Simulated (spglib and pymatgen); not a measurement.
**Sc6Al16Pd7 in Fm-3m**

```cif
data_Al64Pd28Sc24
_chemical_formula_sum 'Sc24 Al64 Pd28'
_space_group_name_H-M_alt 'Fm-3m'
_space_group_IT_number 225
_space_group_name_Hall '-F 4 2 3'
_cell_length_a 12.41187
_cell_length_b 12.41187
_cell_length_c 12.41187
_cell_angle_alpha 90.000
_cell_angle_beta 90.000
_cell_angle_gamma 90.000
loop_
_atom_site_label
_atom_site_type_symbol
_atom_site_symmetry_multiplicity
_atom_site_Wyckoff_symbol
_atom_site_fract_x
_atom_site_fract_y
_atom_site_fract_z
_atom_site_occupancy
Sc1 Sc 24 e 0.00000 0.00000 0.19198 1
Al1 Al 32 f 0.37958 0.37958 0.37958 1
Al2 Al 32 f 0.16635 0.16635 0.16635 1
Pd1 Pd 4 b 0.50000 0.50000 0.50000 1
Pd2 Pd 24 d 0.00000 0.25000 0.25000 1
```

Question: Decompose the zone-centre vibrations into irreducible representations and say which are IR or Raman active.

Answer: Point group m-3m, 29 atoms in the primitive cell, 87 modes. Γ = 3A1g + 3Eg + 3T1g + 5T2g + 3A2u + 3Eu + 10T1u + 5T2u. Acoustic: T1u. IR active: 9T1u. Raman active: 3A1g + 3Eg + 5T2g. Silent: 3T1g + 3A2u + 3Eu + 5T2u. (Labels as in phonopy's character tables, standard setting.)

Question: Can this crystal be polar, piezoelectric or chiral, and how many independent tensor components has it?

Answer: 
| Quantity | Result |
|---|---|
| Point group | m-3m |
| Centre of inversion | yes |
| Chiral (Sohncke) group | no |
| Spontaneous polarisation | forbidden |
| Dielectric tensor | 1 independent; non-zero ε11, ε22, ε33 |
| Piezoelectric tensor | all zero |
| Elastic tensor | 3 independent; non-zero C11, C12, C13, C22, C23, C33, C44, C55, C66 |

(Cartesian frame: a along x, b in the xy plane; Voigt indices.)

Structure: Materials Project mp-1194261, relaxed with DFT. Worked out with spglib and pymatgen to 0.01 Å.
